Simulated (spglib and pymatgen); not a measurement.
Tb₂B₂C₃ in Cmmm

Space group Cmmm (No. 65); a = 3.3905 Å, b = 13.2917 Å, c = 3.7054 Å, α = β = γ = 90.00°

| atom | site | symmetry | x | y | z |
|---|---|---|---|---|---|
| Tb | 4i | m2m | 0.0000 | 0.1370 | 0.0000 |
| B | 4j | m2m | 0.5000 | 0.2168 | 0.5000 |
| C | 4j | m2m | 0.5000 | 0.1006 | 0.5000 |
| C | 2c | mmm | 0.0000 | 0.5000 | 0.5000 |

Problem. Describe the stacking of atomic layers parallel to (110) and the surface mesh of an ideal cut.

Solution. Surface mesh 3.705 Å × 6.859 Å, angle 90.0°, area 25.41 Å². The stacking repeats (up to a lateral shift) every 3.285 Å. Layers (atoms within 0.1 Å grouped), per mesh:

| layer | height (Å) | atoms | gap to next (Å) |
|---|---|---|---|
| 1 | 0.00 | Tb | 0.48 |
| 2 | 0.48 | B | 0.38 |
| 3 | 0.86 | C | 0.33 |
| 4 | 1.19 | C | 0.33 |
| 5 | 1.52 | C | 0.38 |
| 6 | 1.90 | B | 0.48 |
| 7 | 2.39 | Tb | 0.90 |

The structure is the DFT-relaxed one (GGA, GGA+U or r2SCAN) of Materials Project entry mp-568624. Worked out with spglib and pymatgen to 0.01 Å.
